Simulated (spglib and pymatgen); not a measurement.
Space group Pnma (No. 62); a = 5.810 Å, b = 8.030 Å, c = 5.580 Å, α = β = γ = 90.00°

```csv
atom,site,symmetry,x,y,z
Nd,4c,.m.,0.4434,0.2500,0.4846
Sc,4b,-1,0.0000,0.0000,0.5000
O,4c,.m.,0.0412,0.2500,0.6098
O,8d,1,0.1993,0.0577,0.1979
```

Question: List all atoms of the conventional cell.

Answer: 20 atoms, in fractional coordinates:

```tsv
atom	x	y	z
Nd	0.0566	0.7500	0.9846
Nd	0.4434	0.2500	0.4846
Nd	0.5566	0.7500	0.5154
Nd	0.9434	0.2500	0.0154
Sc	0.0000	0.0000	0.5000
Sc	0.0000	0.5000	0.5000
Sc	0.5000	0.0000	0.0000
Sc	0.5000	0.5000	0.0000
O	0.0412	0.2500	0.6098
O	0.4588	0.7500	0.1098
O	0.5412	0.2500	0.8902
O	0.9588	0.7500	0.3902
O	0.1993	0.0577	0.1979
O	0.1993	0.4423	0.1979
O	0.3007	0.5577	0.6979
O	0.3007	0.9423	0.6979
O	0.6993	0.0577	0.3021
O	0.6993	0.4423	0.3021
O	0.8007	0.5577	0.8021
O	0.8007	0.9423	0.8021
```

Coordinates from mp-31117 of the Materials Project (computed, not measured). Worked out with spglib and pymatgen to 0.01 Å.
